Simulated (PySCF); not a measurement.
Stepwise substitution at one centre (In F-NH2). All species are isolated molecules in the gas phase. One relaxed conformer stands for each flexible species; it need not be the lowest. Strings in code marks are SMILES.

The HOMO–LUMO gap from two functionals at the same geometries (r2SCAN-D4/def2-TZVP), both in PySCF: PBE-D3(BJ)/def2-TZVP and r2SCAN-D4/def2-TZVP. 

```tsv
species	r2SCAN-D4/def2-TZVP (eV)
0 of 3 F replaced by NH2 (`[F][In]([F])[F]`)	5.45
1 of 3 F replaced by NH2 (`[In]([F])([F])[NH2]`)	4.36
2 of 3 F replaced by NH2 (`[NH2][In]([NH2])[F]`)	4.59
3 of 3 F replaced by NH2 (`[NH2][In]([NH2])[NH2]`)	4.46
```

What does PBE-D3(BJ)/def2-TZVP give for each?


- 0 of 3 F replaced by NH2 (`[F][In]([F])[F]`): 4.78
- 1 of 3 F replaced by NH2 (`[In]([F])([F])[NH2]`): 3.82
- 2 of 3 F replaced by NH2 (`[NH2][In]([NH2])[F]`): 4.01
- 3 of 3 F replaced by NH2 (`[NH2][In]([NH2])[NH2]`): 3.86
Over these rows, drawn at random from the members with no instability flagged (it was tested for open shells, ions and some series alone), PBE minus r2SCAN-D4: mean -0.60 eV, from -0.67 eV to -0.55 eV.
